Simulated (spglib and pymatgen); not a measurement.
## KCaF₃ in Pm-3m

Space group Pm-3m (No. 221); a = b = c = 4.4817 Å, α = β = γ = 90.00°

| atom | site | symmetry | x | y | z |
|---|---|---|---|---|---|
| K | 1b | m-3m | 0.5000 | 0.5000 | 0.5000 |
| Ca | 1a | m-3m | 0.0000 | 0.0000 | 0.0000 |
| F | 3d | 4/mm.m | 0.0000 | 0.0000 | 0.5000 |

Problem. Do the factor-group analysis of the Γ-point phonons.

Solution. Point group m-3m, 5 atoms in the primitive cell, 15 modes. Γ = 4T1u + T2u. Acoustic: T1u. IR active: 3T1u. Raman active: none. Silent: T2u. (Labels as in phonopy's character tables, standard setting.)

Structure: Materials Project mp-4950, relaxed with DFT. (spglib and pymatgen; tolerance 0.01 Å.)
